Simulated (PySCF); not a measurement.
Isomers of CH5B3. All species are isolated molecules in the gas phase. One relaxed conformer stands for each flexible species; it need not be the lowest. Strings in code marks are SMILES.

The vertical ionisation energy (Delta-SCF) from two functionals at the same geometries (CAM-B3LYP-D3(BJ)/def2-TZVP), both in PySCF: PBE-D3(BJ)/def2-TZVP and CAM-B3LYP-D3(BJ)/def2-TZVP. Delta-SCF ions had no search for a lower state. 

| species | PBE-D3(BJ)/def2-TZVP (eV) | CAM-B3LYP-D3(BJ)/def2-TZVP (eV) |
|---|---|---|
| `B(C)B=B` | 8.14 | 8.14 |
| `BB1BC1` | 9.45 | 9.60 |
| `BBB=C` | 9.17 | 9.11 |

Over these rows, drawn at random from the members with no instability flagged (it was tested for open shells, ions and some series alone), PBE minus CAM-B3LYP-D3(BJ): mean -0.03 eV, from -0.15 eV to +0.06 eV.
